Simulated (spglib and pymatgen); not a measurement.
```
CELL_PARAMETERS angstrom
     -2.07112     2.66248     4.06811
      2.07112    -2.66248     4.06811
      2.07112     2.66248    -4.06811
ATOMIC_POSITIONS crystal
  Er 0.70274 0.20274 0.50000
  Er 0.29726 0.79726 0.50000
  Al 0.00000 0.00000 0.00000
  Ni 0.26679 0.50000 0.76679
  Ni 0.73321 0.50000 0.23321
```

Write the same structure as an XYZ file.


```xyz
5
Lattice="-2.0711 2.6625 4.0681 2.0711 -2.6625 4.0681 2.0711 2.6625 -4.0681" Properties=species:S:1:pos:R:3 pbc="T T T"
Er     0.0000     2.6625     1.6495
Er     2.0711     0.0000     2.4186
Al     0.0000     0.0000     0.0000
Ni     2.0711     1.4206     0.0000
Ni     0.0000     1.2418     4.0681
```

Coordinates from mp-1068244 of the Materials Project (computed, not measured). Analysis: spglib and pymatgen, 0.01 Å.
